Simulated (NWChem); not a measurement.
System meant: C2H5ClOSi; SMILES Cl[SiH2]C(C)=O

Here is an NWChem input.

```
start job
memory heap 200 mb stack 900 mb global 1100 mb
geometry units angstroms noautosym nocenter noautoz
  C     -1.601982     1.326472     0.092029
  C     -0.093666     1.268438     0.112422
  O      0.611154     2.265323     0.099184
  Si     0.944411    -0.361986     0.161796
  Cl    -0.223249    -2.093777     0.189165
  H     -1.986585     0.789550    -0.784925
  H     -2.010487     0.814660     0.973043
  H     -1.938386     2.366845     0.071992
  H      1.798983    -0.392831    -1.046917
  H      1.771802    -0.336011     1.389316
end
basis spherical
  * library def2-svp
end
dft
  xc m06-2x
  iterations 150
end
property
  shielding 9 1 2 3 4 5 6 7 8 9
end
task dft property
```

End of the output:

```
 Vector   31  Occ=0.000000D+00  E= 7.383443D-02
              MO Center=  6.2D-01, -3.9D-01,  1.6D-01, r^2= 4.6D+00
   Bfn.  Coefficient  Atom+Function         Bfn.  Coefficient  Atom+Function
  ----- ------------  ---------------      ----- ------------  ---------------
    53      1.216025   4 Si px               17      0.883268   2 C  s
    54     -0.829845   4 Si py               22     -0.609316   2 C  py
     3      0.605114   1 C  s                46     -0.524842   4 Si s
    95     -0.472109   9 H  s               100     -0.474122  10 H  s
    80     -0.390459   6 H  s                85     -0.383593   7 H  s

 center of mass
 --------------
 x =   0.09904296 y =  -0.22233090 z =   0.27631056

 moments of inertia (a.u.)
 ------------------
        1035.258747043028          23.217211348411          -3.880793598471
          23.217211348411         308.019607294702          23.465998932833
          -3.880793598471          23.465998932833        1309.595623914345

     Multipole analysis of the density
     ---------------------------------

     L   x y z        total         alpha         beta         nuclear
     -   - - -        -----         -----         ----         -------
     0   0 0 0     -0.000000    -28.000000    -28.000000     56.000000

     1   1 0 0     -0.412932     -1.885669     -1.885669      3.358406
     1   0 1 0     -0.155305      3.444566      3.444566     -7.044437
     1   0 0 1     -0.003627     -7.658640     -7.658640     15.313652

     2   2 0 0    -31.519791   -104.847922   -104.847922    178.176054
     2   1 1 0     -3.150658     13.285768     13.285768    -29.722194
     2   1 0 1     -0.026492     -1.799083     -1.799083      3.571673
     2   0 2 0    -39.355289   -278.189363   -278.189363    517.023437
     2   0 1 1      0.076242      6.965667      6.965667    -13.855093
     2   0 0 2    -32.342725    -26.481907    -26.481907     20.621089

          -----------------------------------------
          Chemical Shielding Tensors (GIAO, in ppm)
          -----------------------------------------

 ------------------------------------------------------------------------
  xm06: d2 not coded                    0
 ------------------------------------------------------------------------
 ------------------------------------------------------------------------
  current input line :
    25: task dft property
 ------------------------------------------------------------------------
 ------------------------------------------------------------------------
 This error has not yet been assigned to a category
 ------------------------------------------------------------------------
 For more information see the NWChem manual at https://nwchemgit.github.io

0: xm06: d2 not coded:Received an Error in Communication
```

Q: Find the fault in this run and fix the input.

A: The run crashed. Cause: this functional's second derivatives, which shieldings need, aren't coded here; the fix takes a hybrid GGA instead. This input runs:
```
start job
memory heap 200 mb stack 900 mb global 1100 mb
geometry units angstroms noautosym nocenter noautoz
  C     -1.601982     1.326472     0.092029
  C     -0.093666     1.268438     0.112422
  O      0.611154     2.265323     0.099184
  Si     0.944411    -0.361986     0.161796
  Cl    -0.223249    -2.093777     0.189165
  H     -1.986585     0.789550    -0.784925
  H     -2.010487     0.814660     0.973043
  H     -1.938386     2.366845     0.071992
  H      1.798983    -0.392831    -1.046917
  H      1.771802    -0.336011     1.389316
end
basis spherical
  * library def2-svp
end
dft
  xc pbe0
  iterations 150
end
property
  shielding 9 1 2 3 4 5 6 7 8 9
end
task dft property
```
It converges to -903.37112 Ha (PBE0/def2-SVP, GIAO).
